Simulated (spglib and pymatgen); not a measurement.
An unreduced description of a crystal follows.

```cif
data_As4Co4S4
_chemical_formula_sum 'As4 Co4 S4'
_space_group_name_H-M_alt 'P 1'
_space_group_IT_number 1
_cell_length_a 5.55751
_cell_length_b 5.55751
_cell_length_c 9.62589
_cell_angle_alpha 125.264
_cell_angle_beta 54.736
_cell_angle_gamma 90.000
loop_
_space_group_symop_operation_xyz
  'x, y, z'
loop_
_atom_site_label
_atom_site_type_symbol
_atom_site_fract_x
_atom_site_fract_y
_atom_site_fract_z
_atom_site_occupancy
As1 As 0.92153 0.40207 0.29831 1
As2 As 0.93961 0.64303 0.03927 1
As3 As 0.18057 0.90207 0.53927 1
As4 As 0.68057 0.66111 0.79831 1
Co1 Co 0.19441 0.38823 0.41187 1
Co2 Co 0.66673 0.40207 0.92571 1
Co3 Co 0.18057 0.90207 0.91187 1
Co4 Co 0.68057 0.91591 0.42571 1
S1 S 0.68057 0.13683 0.03617 1
S2 S 0.44581 0.40207 0.53617 1
S3 S 0.41533 0.16731 0.80141 1
S4 S 0.18057 0.90207 0.30141 1
```

Problem. What is the symmetry of this crystal? Give space group, standard cell and sites.

Solution. Cubic, point group 23, Pearson symbol cP12; the primitive cell holds 12 atoms. Sites, in one of the equivalent choices of origin:

Space group P2₁3 (No. 198); a = 5.558 Å, b = 5.558 Å, c = 5.558 Å, α = 90.00°, β = 90.00°, γ = 90.00°

```json
[
 {"atom": "Co", "site": "4a", "symmetry": ".3.", "x": "0.0069", "y": "0.0069", "z": "0.0069"},
 {"atom": "As", "site": "4a", "symmetry": ".3.", "x": "0.3795", "y": "0.3795", "z": "0.3795"},
 {"atom": "S", "site": "4a", "symmetry": ".3.", "x": "0.6174", "y": "0.6174", "z": "0.6174"}
]
```

Coordinates from mp-16363 of the Materials Project (computed, not measured). Worked out with spglib and pymatgen to 0.01 Å.
